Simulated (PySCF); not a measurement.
C₂H₆O₂Si₂. Atoms are numbered in the order given.

```xyz
12

C      0.6605     0.1238     1.6658
C     -0.6605    -0.1238     1.6658
O     -1.4811    -0.2775     0.5842
Si    -1.1568     0.1823    -1.0127
Si     1.1568    -0.1823    -1.0127
O      1.4811     0.2775     0.5842
H      1.1807     0.2349     2.6203
H     -1.1807    -0.2349     2.6203
H     -2.0165    -0.6599    -1.8849
H     -1.5033     1.6192    -1.2260
H      1.5033    -1.6192    -1.2260
H      2.0165     0.6599    -1.8849
```
Charge 0, spin multiplicity 1.

Geometry optimised at B3LYP-D3(BJ)/def2-SVP. The structure was generated by enumeration, and PubChem lists no compound with its InChIKey, so it may never have been made.

Calculation: PBE/pcSseg-1 (PySCF).

GIAO shieldings, no solvent; atoms listed in one row are averaged. δ = σ(ref) − σ: ¹³C against TMS (σ = 182.0 ppm); ¹⁷O against H2O (σ = 334.3 ppm); ²⁹Si against TMS (σ = 335.4 ppm); ¹H against TMS (σ = 31.49 ppm), references at their B3LYP-D3(BJ)/def2-TZVP geometries, non-relativistic.

| nucleus | atoms | count | δ (ppm) |
|---|---|---|---|
| ¹³C | C1, C2 | 2 | 133.8 |
| ¹⁷O | O3, O6 | 2 | 84.2 |
| ²⁹Si | Si4, Si5 | 2 | -34.1 |
| ¹H | H7, H8 | 2 | 6.01 |
| ¹H | H11, H10 | 2 | 5.93 |
| ¹H | H12, H9 | 2 | 5.73 |
